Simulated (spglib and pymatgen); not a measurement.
Space group P2₁3 (No. 198); a = 8.7889 Å, b = 8.7889 Å, c = 8.7889 Å, α = 90.00°, β = 90.00°, γ = 90.00°

```csv
atom,site,symmetry,x,y,z
Rb,4a,.3.,0.2865,0.2865,0.2865
Rb,4a,.3.,0.7914,0.7914,0.7914
Rb,4a,.3.,0.0248,0.0248,0.0248
Bi,4a,.3.,0.5167,0.5167,0.5167
O,12b,1,0.0046,0.2150,0.4393
```

Generate every atomic position in the conventional cell.

28 atoms, in fractional coordinates:

```tsv
atom	x	y	z
Rb	0.2135	0.7135	0.7865
Rb	0.2865	0.2865	0.2865
Rb	0.7135	0.7865	0.2135
Rb	0.7865	0.2135	0.7135
Rb	0.2086	0.2914	0.7086
Rb	0.2914	0.7086	0.2086
Rb	0.7086	0.2086	0.2914
Rb	0.7914	0.7914	0.7914
Rb	0.0248	0.0248	0.0248
Rb	0.4752	0.9752	0.5248
Rb	0.5248	0.4752	0.9752
Rb	0.9752	0.5248	0.4752
Bi	0.0167	0.9833	0.4833
Bi	0.4833	0.0167	0.9833
Bi	0.5167	0.5167	0.5167
Bi	0.9833	0.4833	0.0167
O	0.0046	0.2150	0.4393
O	0.0607	0.9954	0.7150
O	0.2150	0.4393	0.0046
O	0.2850	0.5607	0.5046
O	0.4393	0.0046	0.2150
O	0.4954	0.7850	0.9393
O	0.5046	0.2850	0.5607
O	0.5607	0.5046	0.2850
O	0.7150	0.0607	0.9954
O	0.7850	0.9393	0.4954
O	0.9393	0.4954	0.7850
O	0.9954	0.7150	0.0607
```

Structure: Materials Project mp-29525, relaxed with DFT. Analysis: spglib and pymatgen, 0.01 Å.
